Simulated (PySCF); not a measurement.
Gas-phase reaction: SiH₄ + 5 vinylsilane + 2 C₄H₁₀ (isobutane) = 6 (CH₃)₃Si

Computed with PySCF (xtb for GFN2) and rigid-rotor harmonic-oscillator thermochemistry at 1 bar. † marks an energy on the PBE0/def2-TZVP geometry and frequencies; other levels use their own. Open shells (unrestricted): (CH₃)₃Si (multiplicity 2); the rest are closed-shell singlets. GFN2 has no spin-polarisation term. B3LYP is the form with VWN-RPA correlation. (CH₃)₃Si: computed as isolated molecules; such fragments, hydroxides, amides, oligomers or adducts are transient or little studied in the gas.

B3LYP/def2-TZVP† gives ΔH°(298 K) = -38 kJ.

Question: What do PBE/def2-SVP, GFN2-xTB, PBE0/def2-TZVP give?

Answer: PBE/def2-SVP: -110 kJ; GFN2-xTB: 774 kJ; PBE0/def2-TZVP: -196 kJ. For scale, ΔH°(298 K) is -38 kJ at this level, -60 kJ at ωB97M-V/def2-TZVP†, and runs from -221 to 774 kJ over the 18 levels computed.
